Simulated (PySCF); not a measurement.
Precursor series Mo F-CH3. Gas-phase values, no solvent. One relaxed conformer stands for each flexible species; it need not be the lowest.

The HOMO–LUMO gap from two functionals at the same geometries (BP86-D3(BJ)/def2-SVP), both in PySCF: PBE-D3(BJ)/def2-TZVP and B3LYP-D3(BJ)/def2-TZVP. B3LYP has the VWN-RPA correlation part, as in Gaussian. 

```
species                                    B3LYP-D3(BJ)/def2-TZVP (eV)
-----------------------------------------  ---------------------------
1 of 6 F replaced by CH3 ([Mo(F)5(CH3)])                          4.27
3 of 6 F replaced by CH3 ([Mo(F)3(CH3)3])                         4.62
4 of 6 F replaced by CH3 ([Mo(F)2(CH3)4])                         4.65
5 of 6 F replaced by CH3 ([Mo(F)(CH3)5])                          4.48
```

Q: What does PBE-D3(BJ)/def2-TZVP give for each?

A: 
- 1 of 6 F replaced by CH3 ([Mo(F)5(CH3)]): 2.52
- 3 of 6 F replaced by CH3 ([Mo(F)3(CH3)3]): 2.79
- 4 of 6 F replaced by CH3 ([Mo(F)2(CH3)4]): 2.89
- 5 of 6 F replaced by CH3 ([Mo(F)(CH3)5]): 2.77
Over these rows, drawn at random from the members with no instability flagged (it was tested for open shells, ions and some series alone), PBE minus B3LYP-D3(BJ): mean -1.76 eV, from -1.83 eV to -1.71 eV.
